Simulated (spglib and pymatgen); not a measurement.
# Co₂W₄C structure problem

Consider the following.

```cif
data_C4Co8W16
_chemical_formula_sum 'Co8 W16 C4'
_space_group_name_H-M_alt 'P 1'
_space_group_IT_number 1
_cell_length_a 8.01284
_cell_length_b 8.01284
_cell_length_c 8.01284
_cell_angle_alpha 60.000
_cell_angle_beta 60.000
_cell_angle_gamma 60.000
loop_
_space_group_symop_operation_xyz
  'x, y, z'
loop_
_atom_site_label
_atom_site_type_symbol
_atom_site_fract_x
_atom_site_fract_y
_atom_site_fract_z
_atom_site_occupancy
Co1 Co 0.91853 0.24441 0.91853 1
Co2 Co 0.33147 0.33147 0.33147 1
Co3 Co 0.24441 0.91853 0.91853 1
Co4 Co 0.33147 0.33147 0.00559 1
Co5 Co 0.91853 0.91853 0.24441 1
Co6 Co 0.00559 0.33147 0.33147 1
Co7 Co 0.91853 0.91853 0.91853 1
Co8 Co 0.33147 0.00559 0.33147 1
W1 W 0.62500 0.12500 0.12500 1
W2 W 0.12500 0.12500 0.62500 1
W3 W 0.12500 0.62500 0.12500 1
W4 W 0.12500 0.12500 0.12500 1
W5 W 0.56169 0.93831 0.56169 1
W6 W 0.31169 0.68831 0.68831 1
W7 W 0.93831 0.56169 0.93831 1
W8 W 0.68831 0.31169 0.31169 1
W9 W 0.56169 0.56169 0.93831 1
W10 W 0.68831 0.31169 0.68831 1
W11 W 0.93831 0.93831 0.56169 1
W12 W 0.31169 0.68831 0.31169 1
W13 W 0.93831 0.56169 0.56169 1
W14 W 0.68831 0.68831 0.31169 1
W15 W 0.56169 0.93831 0.93831 1
W16 W 0.31169 0.31169 0.68831 1
C1 C 0.62500 0.62500 0.62500 1
C2 C 0.12500 0.62500 0.62500 1
C3 C 0.62500 0.62500 0.12500 1
C4 C 0.62500 0.12500 0.62500 1
```

Question: Reduce this cell to its standard setting and name the space group.

Answer: Cubic, point group m-3m, Pearson symbol cF112; the primitive cell holds 28 atoms. Sites, in one of the equivalent choices of origin:

Space group Fd-3m, origin choice 1 (No. 227); a = 11.332 Å, b = 11.332 Å, c = 11.332 Å, α = 90.00°, β = 90.00°, γ = 90.00°

| atom | site | symmetry | x | y | z |
|---|---|---|---|---|---|
| Co | 32e | .3m | 0.4185 | 0.4185 | 0.4185 |
| W | 16d | .-3m | 0.6250 | 0.6250 | 0.6250 |
| W | 48f | 2.mm | 0.0000 | 0.0000 | 0.1883 |
| C | 16c | .-3m | 0.1250 | 0.1250 | 0.1250 |

Structure: Materials Project mp-640163, relaxed with DFT. Analysis: spglib and pymatgen, 0.01 Å.
